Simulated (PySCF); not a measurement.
Gas-phase reaction: AlOH + 2 HF = AlF2OH + 2 H

Computed with PySCF and rigid-rotor harmonic-oscillator thermochemistry at 1 bar. † marks an energy on the PBE0/def2-TZVP geometry and frequencies; other levels use their own. CCSD(T) freezes the core. Open shells (unrestricted): H (multiplicity 2); the rest are closed-shell singlets. AlF2OH: computed as isolated molecules; such fragments, hydroxides, amides, oligomers or adducts are transient or little studied in the gas. CCSD(T) isn't extrapolated to the basis-set limit.

| level | ΔH°(298 K), kJ |
|---|---|
| CCSD(T)/def2-TZVPP† | (withheld) |
| HF/def2-TZVP† | -94 |
| M06-2X/def2-TZVP† | (withheld) |
| PBE/def2-SVP | (withheld) |
| PBE/def2-TZVP† | 18 |
| PBE0/def2-QZVP† | 18 |
| ωB97M-V/def2-TZVP† | (withheld) |
| ωB97X-V/def2-TZVP† | -2 |

Some entries are withheld; supply them.


- CCSD(T)/def2-TZVPP†, ΔH°(298 K), kJ: 23
- M06-2X/def2-TZVP†, ΔH°(298 K), kJ: 10
- PBE/def2-SVP, ΔH°(298 K), kJ: -7
- ωB97M-V/def2-TZVP†, ΔH°(298 K), kJ: 18
